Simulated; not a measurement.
Some atoms of an NVE trajectory of composition SiGe3, cell Si16Ge48, first heated far above this temperature, then brought to it, at a temperature that wasn't checked against the liquidus, so perhaps supercooled [in the run: it was liquid; mean temperature 1591 K (target 1690 K); density 4.38 g/cm³]; time step 2.0 fs, velocity Verlet. Computed with PBE (plane waves, PAW). On the run's last frame a denser k-mesh moved the forces by 0.072 eV/Å rms, the static pressure by 0.00 GPa and the free energy by 4 meV/atom, which is about how far such values are converged.

| atom | mass (u) | x y z (Å) | v (Å/fs) | F (eV/Å) |
|---|---|---|---|---|
| Si5 | 28.085 | 6.47409 17.29664 0.97410 | 0.015609 0.002913 0.004919 | -0.0559 2.1856 0.2837 |
| Si15 | 28.085 | 10.95835 4.15722 10.24047 | -0.000405 0.009601 0.002496 | 0.2646 -0.6548 0.6428 |
| Ge22 | 72.630 | 4.67936 2.62841 0.11794 | 0.002330 0.000422 0.000302 | -0.3767 -0.1993 0.1286 |
| Ge25 | 72.630 | 8.89595 1.69382 4.93092 | -0.001115 -0.000573 0.003082 | 0.1721 0.3698 -0.4523 |
| Ge62 | 72.630 | 10.81841 9.96890 -0.61242 | 0.005177 0.005018 0.005413 | -0.1974 0.1013 -0.0106 |
| Ge64 | 72.630 | 3.87547 -6.31518 6.45368 | 0.001616 -0.003363 -0.006799 | 0.0711 0.1419 0.7175 |

**Question.** Give their positions one step later.

**Answer.** x' = x + vΔt + FΔt²/(2m), with 1 eV/(Å·u) = 0.0096485 Å/fs².
```csv
atom,x' y' z' (Å)
Si5,6.50527 17.30397 0.98413
Si15,10.95772 4.17597 10.24590
Ge22,4.68392 2.62920 0.11858
Ge25,8.89376 1.69277 4.93696
Ge62,10.82871 9.97896 -0.60159
Ge64,3.87872 -6.32186 6.44027
```
